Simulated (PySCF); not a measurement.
Gas-phase reaction: 2 InF + InH3 → 3 InH + 2 F

Computed with PySCF and rigid-rotor harmonic-oscillator thermochemistry at 1 bar. † marks an energy on the PBE0/def2-TZVP geometry and frequencies; other levels use their own. MP2 freezes the core. Open shells (unrestricted): F (multiplicity 2, electronic degeneracy 6); the rest are closed-shell singlets. Spin-orbit splitting is ignored; it lowers the true energy and changes the entropy of F. In: scalar-relativistic def2 core potential, no spin-orbit coupling. InH3, InH: computed as isolated molecules; such fragments, hydroxides, amides, oligomers or adducts are transient or little studied in the gas. MP2 isn't extrapolated to the basis-set limit; its ΔH°(298 K) is 984.1 kJ in def2-SVP and 1038.7 kJ in def2-TZVPP. The harmonic model lacks anharmonicity and excited electronic states, which grow with temperature; levels with a mode under 35 cm⁻¹ are left out.

ΔH° and ΔS° at 298 K: MP2/def2-SVP† 984 kJ, 242 J/K; MP2/def2-TZVPP† 1039 kJ, 242 J/K; PBE/def2-SVP 1006 kJ, 242 J/K; PBE0/def2-SVP† 945 kJ, 242 J/K; ωB97M-V/def2-TZVP† 997 kJ, 242 J/K.

Task: With the heat capacities included, give log10 K (1 bar) at 1000, 1200, 1400, 1800, 2000 K from MP2/def2-SVP†, MP2/def2-TZVPP†, PBE/def2-SVP, PBE0/def2-SVP†, ωB97M-V/def2-TZVP†.

Result: 
```tsv
T (K)	MP2/def2-SVP†	MP2/def2-TZVPP†	PBE/def2-SVP	PBE0/def2-SVP†	ωB97M-V/def2-TZVP†
1000	-38.5	-41.4	-39.7	-36.5	-39.2
1200	-29.9	-32.3	-30.9	-28.2	-30.5
1400	-23.8	-25.8	-24.6	-22.3	-24.2
1800	-15.6	-17.2	-16.2	-14.4	-15.9
2000	-12.7	-14.1	-13.3	-11.7	-13.0
```
